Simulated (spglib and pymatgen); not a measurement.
## Pr₃CBr₃: a form to analyse

Space group I4₁32 (No. 214); a = b = c = 11.5067 Å, α = β = γ = 90.00°

```
atom  site  symmetry       x       y       z
----  ----  --------  ------  ------  ------
Pr     24g       ..2  0.1052  0.3552  0.1250
C       8a       .32  0.1250  0.1250  0.1250
Br     24h       ..2  0.1146  0.1354  0.6250
```

Problem. List the strongest reflections for neutron radiation (λ = 1.5401 Å).

Solution. Simulated powder pattern, neutron, λ = 1.5401 Å (kinematic, ideal powder, no thermal factors, coherent scattering alone; the 30 strongest lines at most, above 1 %, up to 2θ = 90°):

```json
[
 {"2θ (°)": "10.86", "d (Å)": "8.136", "I/Imax (%)": "6.0", "hkl": "(110)"},
 {"2θ (°)": "24.44", "d (Å)": "3.639", "I/Imax (%)": "1.7", "hkl": "(310)"},
 {"2θ (°)": "26.81", "d (Å)": "3.322", "I/Imax (%)": "22", "hkl": "(222)"},
 {"2θ (°)": "29.00", "d (Å)": "3.075", "I/Imax (%)": "11", "hkl": "(321)"},
 {"2θ (°)": "31.05", "d (Å)": "2.877", "I/Imax (%)": "100", "hkl": "(400)"},
 {"2θ (°)": "32.99", "d (Å)": "2.712", "I/Imax (%)": "1.2", "hkl": "(411)+(330)"},
 {"2θ (°)": "36.59", "d (Å)": "2.453", "I/Imax (%)": "11", "hkl": "(332)"},
 {"2θ (°)": "39.90", "d (Å)": "2.257", "I/Imax (%)": "2.4", "hkl": "(431)+(510)"},
 {"2θ (°)": "43.01", "d (Å)": "2.101", "I/Imax (%)": "4.1", "hkl": "(521)"},
 {"2θ (°)": "44.49", "d (Å)": "2.034", "I/Imax (%)": "96", "hkl": "(440)"},
 {"2θ (°)": "51.41", "d (Å)": "1.776", "I/Imax (%)": "1.3", "hkl": "(541)"},
 {"2θ (°)": "52.71", "d (Å)": "1.735", "I/Imax (%)": "23", "hkl": "(622)"},
 {"2θ (°)": "53.99", "d (Å)": "1.697", "I/Imax (%)": "1.4", "hkl": "(631)"},
 {"2θ (°)": "55.25", "d (Å)": "1.661", "I/Imax (%)": "41", "hkl": "(444)"},
 {"2θ (°)": "56.49", "d (Å)": "1.627", "I/Imax (%)": "2.1", "hkl": "(543)+(710)"},
 {"2θ (°)": "58.91", "d (Å)": "1.566", "I/Imax (%)": "19", "hkl": "(721)+(552)"},
 {"2θ (°)": "63.60", "d (Å)": "1.461", "I/Imax (%)": "19", "hkl": "(732)+(651)"},
 {"2θ (°)": "64.74", "d (Å)": "1.438", "I/Imax (%)": "22", "hkl": "(800)"},
 {"2θ (°)": "71.38", "d (Å)": "1.320", "I/Imax (%)": "16", "hkl": "(662)"},
 {"2θ (°)": "72.46", "d (Å)": "1.303", "I/Imax (%)": "3.7", "hkl": "(752)"},
 {"2θ (°)": "73.53", "d (Å)": "1.286", "I/Imax (%)": "70", "hkl": "(840)"},
 {"2θ (°)": "76.72", "d (Å)": "1.241", "I/Imax (%)": "15", "hkl": "(921)+(761)"},
 {"2θ (°)": "78.82", "d (Å)": "1.213", "I/Imax (%)": "2.0", "hkl": "(754)+(851)"},
 {"2θ (°)": "80.91", "d (Å)": "1.187", "I/Imax (%)": "7.8", "hkl": "(763)+(932)"},
 {"2θ (°)": "81.95", "d (Å)": "1.174", "I/Imax (%)": "58", "hkl": "(844)"},
 {"2θ (°)": "82.98", "d (Å)": "1.162", "I/Imax (%)": "2.2", "hkl": "(853)+(941)"},
 {"2θ (°)": "85.04", "d (Å)": "1.139", "I/Imax (%)": "7.5", "hkl": "(772)+(10 1 1)"},
 {"2θ (°)": "87.10", "d (Å)": "1.118", "I/Imax (%)": "1.5", "hkl": "(943)+(950)"},
 {"2θ (°)": "88.13", "d (Å)": "1.107", "I/Imax (%)": "19", "hkl": "(10 2 2)+(666)"},
 {"2θ (°)": "89.16", "d (Å)": "1.097", "I/Imax (%)": "14", "hkl": "(952)+(765)"}
]
```

Structure: Materials Project mp-1209799, relaxed with DFT. Worked out with spglib and pymatgen to 0.01 Å.
